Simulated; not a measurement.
In doubt: masses and optical values from hybrid runs of this build are listed as unsure (in some of the runs), which bears on the screening that GW takes from such a start.

The crystal is NaSnI3 (cubic perovskite) (Pm-3m).

```xyz
5
Lattice="6.2515 0.0000 0.0000 0.0000 6.2515 0.0000 0.0000 0.0000 6.2515" Properties=species:S:1:pos:R:3 pbc="T T T"
Na    0.0000    0.0000    0.0000
Sn    3.1258    3.1258    3.1258
I     3.1258    3.1258    0.0000
I     3.1258    0.0000    3.1258
I     0.0000    3.1258    3.1258
```

The structure was relaxed with PBE-D3(BJ). The runs that relaxed it are not among those shown. Spin-orbit coupling is left out unless a run names it. PAW set soft_2, made with PBE.

Gaps computed with an electronic-structure code without a self-energy: HSE06 0.87 eV and r2SCAN 0.53 eV.

Q: What gap should G0W0 on HSE06 give (2×2×2 mesh, 338 empty bands, screening to 72 eV, default PAW files)?

About 1.05 eV: on its mesh the run moves the gap from 0.87 eV by +0.18 eV. Among the scalar-relativistic levels given, HSE06 is nearest (−0.18 eV). Bands and cutoff are finite, so the gap is not at the basis limit. The miss can reach some tenths of an eV and take either sign; the mesh is an error of its own. The 2×2×2 mesh is coarse for this cell (its supercell is 13 Å along the shortest edge). The RPA ε∞ on it, from the HSE06 start, is 33.32; such meshes misread the long-range screening, most where the gap is narrow. The program warns that the mesh is coarse for exact exchange, which bears on the hybrid start's gap. This is the ideal cubic cell; many perovskites, halides above all, are cubic only on average, and local tilts or off-centring can widen the gap. The RPA ε∞ on this mesh reaches over 25; with a narrow direct gap a coarse mesh can overstate it, and the correction is then too small. The many-body steps are scalar-relativistic: spin-orbit coupling is not in them.

Wall times in the study that this comes from, which may hold more runs than are used here (NaSnI3, 5 atoms), all on 4 threads of Arm Neoverse V1, shared host:

| run | level | k-mesh | cutoff | empty bands | screening cutoff | frequencies | wall time |
| --- | --- | --- | --- | --- | --- | --- | --- |
| SCF and bands | HSE06 | 2×2×2 | 420 eV | – | – | – | 25 s |
| SCF and bands | r2SCAN | 4×4×4 | 500 eV | – | – | – | 5.4 s |
| G0W0 | HSE06 | 2×2×2 | 420 eV | 338 | 72 eV | contour deformation | 2.3 min |

[Paths, hosts, dates, memory and timing lines, banners, echoed tables and standing remarks are left out of the program output.]

[Logs are printed without paths, hosts, clocks, repeated set-up lines and the standing remarks that a program may print on its own settings, such as how far it seeks lower states.]

[Runs of the session that timed out or met a known fault of the program may be left out.]

[Cells called generated may have been cut or substituted from an entry of the Crystallography Open Database or the Materials Project.]

[Hosts, paths, dates, database ids (printed as entryN), source tags and the programs' standing remarks are cut or masked in the printed files.]
